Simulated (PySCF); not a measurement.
H₅Ge₂ (SMILES [GeH2][GeH3]), doublet, at a GFN2-xTB geometry. Base run: TPSS/STO-3G (PySCF).

Here is a job for PySCF.
```python
from pyscf import gto, scf, dft

mol = gto.Mole()
mol.atom = '''
    Ge    1.23258525    0.09637649    0.18776274
    Ge   -1.17416721   -0.06661367   -0.13067655
    H     1.74738047    0.69260219   -1.16266780
    H     1.74929896   -1.35567231   -0.07498030
    H    -1.89411738   -0.70056848    1.03398933
    H    -1.84520912    1.27552802   -0.28867929
    H    -1.62673007   -0.86429961   -1.33441975
'''
mol.basis = 'sto-3g'
mol.spin = 1
mol.verbose = 4
mol.build()

mf = dft.UKS(mol)
mf.xc = 'tpss'
mf.kernel()
```

Each row names what was changed in the base input (with any setting that the change needs).

```csv
change,ΔE vs base (mEh),<S^2>,outcome
base,0.000,0.751,converged
level_shift = 1.0 (with mf.max_cycle = 100),-,-,not converged
DIIS = EDIIS,-,-,not converged
conv_tol = 1e-6,0.000,0.751,converged
solver = newton; init_guess = 1e,0.000,0.751,converged
damp = 0.5; diis_start_cycle = 5,0.000,0.751,converged
conv_tol_grad = 1e-7,0.000,0.751,converged
solver = newton,0.000,0.751,converged
level_shift = 0.1 (with mf.max_cycle = 100),-,-,not converged
conv_tol = 1e-11,0.000,0.751,converged
diis = off; damp = 0.3 (with mf.diis_start_cycle = 200; with mf.max_cycle = 150),-,-,not converged
diis_space = 2,-,-,not converged
level_shift = 0.3 (with mf.max_cycle = 100),-,-,not converged
```

Open shells are given as the SCF converged; they aren't shown to be the lowest states, and a large step between rows can be another state.
